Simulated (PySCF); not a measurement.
Gas-phase reaction: 2 WF₅OH + WO₂(OH)₂ → 3 WO₂F₂ + 4 H + 4 F

Energies from PySCF, thermal terms from the rigid-rotor harmonic-oscillator model, ideal gas at 1 bar. † marks an energy on the PBE0/def2-TZVP geometry and frequencies. Open shells (unrestricted): H (multiplicity 2), F (multiplicity 2); the rest are closed-shell singlets. Spin-orbit splitting is ignored; it lowers the true energy and changes the entropy of F. W: scalar-relativistic def2 core potential, no spin-orbit coupling. WF₅OH, WO₂F₂: computed as isolated molecules; such fragments, hydroxides, amides, oligomers or adducts are transient or little studied in the gas.

M06-2X/def2-TZVP† gives ΔH°(298 K) = 2512 kJ.

### Question
What do BLYP/def2-TZVP†, PBE/def2-TZVP†, ωB97M-V/def2-TZVP† give?

### Answer
BLYP/def2-TZVP†: 2480 kJ; PBE/def2-TZVP†: 2537 kJ; ωB97M-V/def2-TZVP†: 2549 kJ. For scale, ΔH°(298 K) is 2512 kJ at this level, 2549 kJ at ωB97M-V/def2-TZVP†, and runs from 1809 to 3693 kJ over the 17 levels computed.
